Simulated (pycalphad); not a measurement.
Computed with pycalphad from the COST 507 light-alloy database (1999), at 1 atm. The data set is of 1999 and partly superseded. Amounts are mole fractions of atoms. Kinetics are ignored, which matters at the lower temperatures.

Give the equilibrium state of Ti-19.13Ta (at.%) at 875 K.

HCP_A3, fraction 0.662, with 3.4 Ta at.%; BCC_A2, fraction 0.338, with 50.0 Ta at.%.

Give the equilibrium state of Ti-19.13Ta (at.%) at 2150 K.


```
T = 2150.00 K, P = 101325 Pa, N = 1 mol of atoms
G = -149212 J/mol, H = 79237 J/mol, S = 106.26 J/(mol K)  (SER reference)
chemical potentials (J/mol): Ti -144244, Ta -170212
phase             fraction      x(Ti)      x(Ta)
LIQUID              0.8759     0.8214     0.1786
BCC_A2              0.1241     0.7190     0.2810
```

BCC_A2 is bcc; HCP_A3 is hcp.
